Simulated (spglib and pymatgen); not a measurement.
Space group I4/mcm (No. 140); a = 9.0691 Å, b = 9.0691 Å, c = 16.7714 Å, α = 90.00°, β = 90.00°, γ = 90.00°

```tsv
atom	site	symmetry	x	y	z
Rb	4c	4/m..	0.0000	0.0000	0.0000
Ba	16l	..m	0.1568	0.3432	0.1544
Sb	8h	m.2m	0.3864	0.1136	0.0000
Sb	4a	422	0.0000	0.0000	0.2500
O	4b	-42m	0.0000	0.5000	0.2500
```

Which lines does a powder of this crystal give with Cu Kα1 radiation (λ = 1.54056 Å)?

Simulated powder pattern, Cu Kα1, λ = 1.54056 Å (kinematic, ideal powder, no thermal factors, no anomalous dispersion; the 30 strongest lines at most, above 1 %, up to 2θ = 90°):

```json
[
 {"2θ (°)": "13.80", "d (Å)": "6.413", "I/Imax (%)": "4.9", "hkl": "(110)"},
 {"2θ (°)": "17.39", "d (Å)": "5.094", "I/Imax (%)": "4.5", "hkl": "(112)"},
 {"2θ (°)": "25.36", "d (Å)": "3.509", "I/Imax (%)": "5.7", "hkl": "(114)"},
 {"2θ (°)": "27.14", "d (Å)": "3.283", "I/Imax (%)": "100", "hkl": "(213)"},
 {"2θ (°)": "27.80", "d (Å)": "3.206", "I/Imax (%)": "7.5", "hkl": "(220)"},
 {"2θ (°)": "28.98", "d (Å)": "3.079", "I/Imax (%)": "24", "hkl": "(204)"},
 {"2θ (°)": "31.16", "d (Å)": "2.868", "I/Imax (%)": "38", "hkl": "(310)"},
 {"2θ (°)": "31.99", "d (Å)": "2.795", "I/Imax (%)": "12", "hkl": "(006)"},
 {"2θ (°)": "34.99", "d (Å)": "2.562", "I/Imax (%)": "7.6", "hkl": "(116)"},
 {"2θ (°)": "36.08", "d (Å)": "2.488", "I/Imax (%)": "3.6", "hkl": "(321)"},
 {"2θ (°)": "39.24", "d (Å)": "2.294", "I/Imax (%)": "10", "hkl": "(323)"},
 {"2θ (°)": "39.72", "d (Å)": "2.267", "I/Imax (%)": "4.2", "hkl": "(400)"},
 {"2θ (°)": "41.37", "d (Å)": "2.181", "I/Imax (%)": "5.3", "hkl": "(411)"},
 {"2θ (°)": "42.24", "d (Å)": "2.138", "I/Imax (%)": "3.7", "hkl": "(330)"},
 {"2θ (°)": "43.85", "d (Å)": "2.063", "I/Imax (%)": "3.5", "hkl": "(217)"},
 {"2θ (°)": "44.21", "d (Å)": "2.047", "I/Imax (%)": "6.0", "hkl": "(413)"},
 {"2θ (°)": "44.65", "d (Å)": "2.028", "I/Imax (%)": "4.7", "hkl": "(420)"},
 {"2θ (°)": "45.26", "d (Å)": "2.002", "I/Imax (%)": "9.2", "hkl": "(316)"},
 {"2θ (°)": "47.72", "d (Å)": "1.904", "I/Imax (%)": "8.6", "hkl": "(334)"},
 {"2θ (°)": "51.88", "d (Å)": "1.761", "I/Imax (%)": "10", "hkl": "(406)"},
 {"2θ (°)": "53.95", "d (Å)": "1.698", "I/Imax (%)": "7.2", "hkl": "(336)"},
 {"2θ (°)": "54.12", "d (Å)": "1.693", "I/Imax (%)": "10", "hkl": "(219)"},
 {"2θ (°)": "54.15", "d (Å)": "1.692", "I/Imax (%)": "4.8", "hkl": "(318)"},
 {"2θ (°)": "56.13", "d (Å)": "1.637", "I/Imax (%)": "7.0", "hkl": "(514)"},
 {"2θ (°)": "56.77", "d (Å)": "1.620", "I/Imax (%)": "4.2", "hkl": "(417)"},
 {"2θ (°)": "57.07", "d (Å)": "1.613", "I/Imax (%)": "13", "hkl": "(523)"},
 {"2θ (°)": "57.43", "d (Å)": "1.603", "I/Imax (%)": "4.8", "hkl": "(440)"},
 {"2θ (°)": "75.63", "d (Å)": "1.256", "I/Imax (%)": "3.8", "hkl": "(3 1 12)"},
 {"2θ (°)": "76.12", "d (Å)": "1.249", "I/Imax (%)": "3.7", "hkl": "(529)"},
 {"2θ (°)": "79.50", "d (Å)": "1.205", "I/Imax (%)": "5.0", "hkl": "(644)"}
]
```

Structure: Materials Project mp-559270, relaxed with DFT. (spglib and pymatgen; tolerance 0.01 Å.)
